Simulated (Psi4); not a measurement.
C₂HF₄ (SMILES F[C](F)C(F)F), doublet, geometry from GFN2-xTB. Base run: M06-2X/def2-SV(P) run with Psi4.

Input for Psi4:
```
memory 2 GB

molecule {
0 2
  F     1.26069219   -1.28791003   -0.57139161
  C     0.71365251   -0.11696137   -0.25645719
  F     1.41803880    0.50283064    0.67697664
  C    -0.78105306   -0.04547881   -0.23700828
  F    -1.28149873   -0.15724681    1.02186954
  F    -1.21787451    1.14470405   -0.70291554
  H    -1.20981635   -0.84675939   -0.86005854
}

set basis def2-sv(p)
set reference uks

energy('m06-2x')
print_variables()
```

The base run was repeated with changes; each row names its change, and settings that it needs were set with it.

```json
[
 {"change": "base", "basis functions": "86", "E (Eh)": "-475.57020", "dipole (D)": "1.49", "core-seconds (rough)": "20"},
 {"change": "basis = STO-3G", "basis functions": "31", "E (Eh)": "-469.37997", "dipole (D)": "0.79", "core-seconds (rough)": "8"},
 {"change": "basis = 3-21G", "basis functions": "56", "E (Eh)": "-473.31225", "dipole (D)": "1.52", "core-seconds (rough)": "10"},
 {"change": "basis = 6-31G", "basis functions": "56", "E (Eh)": "-475.80212", "dipole (D)": "1.75", "core-seconds (rough)": "10"},
 {"change": "basis = def2-SVP", "basis functions": "89", "E (Eh)": "-475.57230", "dipole (D)": "1.51", "core-seconds (rough)": "20"},
 {"change": "basis = 6-31G**", "basis functions": "95", "E (Eh)": "-475.92445", "dipole (D)": "1.37", "core-seconds (rough)": "20"},
 {"change": "basis = 6-311G**", "basis functions": "114", "E (Eh)": "-476.07730", "dipole (D)": "1.53", "core-seconds (rough)": "20"},
 {"change": "basis = 6-31+G*", "basis functions": "116", "E (Eh)": "-475.95569", "dipole (D)": "1.61", "core-seconds (rough)": "30"},
 {"change": "basis = aug-cc-pVDZ", "basis functions": "147", "E (Eh)": "-476.01338", "dipole (D)": "1.53", "core-seconds (rough)": "40"},
 {"change": "basis = 6-311+G(2d,p)", "basis functions": "168", "E (Eh)": "-476.10449", "dipole (D)": "1.57", "core-seconds (rough)": "40"},
 {"change": "basis = def2-TZVP", "basis functions": "192", "E (Eh)": "-476.15023", "dipole (D)": "1.52", "core-seconds (rough)": "60"},
 {"change": "basis = pcseg-2", "basis functions": "194", "E (Eh)": "-476.14444", "dipole (D)": "1.56", "core-seconds (rough)": "60"},
 {"change": "basis = aug-cc-pVTZ", "basis functions": "299", "E (Eh)": "-476.14547", "dipole (D)": "1.55", "core-seconds (rough)": "100"}
]
```

Totals compare only among sets that treat the same electrons; sets with core potentials leave the core out.

Open shells are given as the SCF converged; they aren't shown to be the lowest states, and a large step between rows can be another state.
